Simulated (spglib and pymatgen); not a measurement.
Sm$_{3}$Bi(Ru$_{2}$O$_{7}$)$_{2}$: a form to analyse

A powder of Sm$_{3}$Bi(Ru$_{2}$O$_{7}$)$_{2}$ is trigonal.

Simulated powder pattern, Co Kα, λ = 1.79026 Å (kinematic, ideal powder, no thermal factors, no anomalous dispersion; the 18 strongest lines at most, above 1 %, up to 2θ = 90°):

```
2θ (°)  I/Imax (%)
------  ----------
17.16          7.1
33.23          2.4
33.34          1.2
34.72          100
34.92           33
40.37           45
44.08          4.8
44.32          2.4
53.18          1.1
53.25          2.2
58.27           30
58.55           29
69.65           14
69.77           28
70.02           13
73.28         10.0
73.76          3.3
87.27          9.4
```

Index the lines and give the lattice centring and cell parameters.

Centring R, a = 7.354 Å, b = 7.354 Å, c = 17.899 Å, α = 90.00°, β = 90.00°, γ = 120.00°. Lines: 17.16° (1 0 -1 1), 33.23° (1 1 -2 3), 33.34° (0 1 -1 5), 34.72° (2 0 -2 2), 34.92° (0006), 40.37° (0 2 -2 4), 44.08° (2 1 -3 1), 44.32° (1 0 -1 7), 53.18° (0 3 -3 3)+(3 0 -3 3), 53.25° (1 2 -3 5), 58.27° (2 2 -4 0), 58.55° (2 0 -2 8), 69.65° (0 4 -4 2), 69.77° (2 2 -4 6), 70.02° (0 2 -2 10), 73.28° (4 0 -4 4), 73.76° (0 0 0 12), 87.27° (0 4 -4 8). The structure behind the pattern has space group R-3m, hexagonal axes (No. 166); the lines alone need not fix it.

Coordinates from mp-1219209 of the Materials Project (computed, not measured). (spglib and pymatgen; tolerance 0.01 Å.)
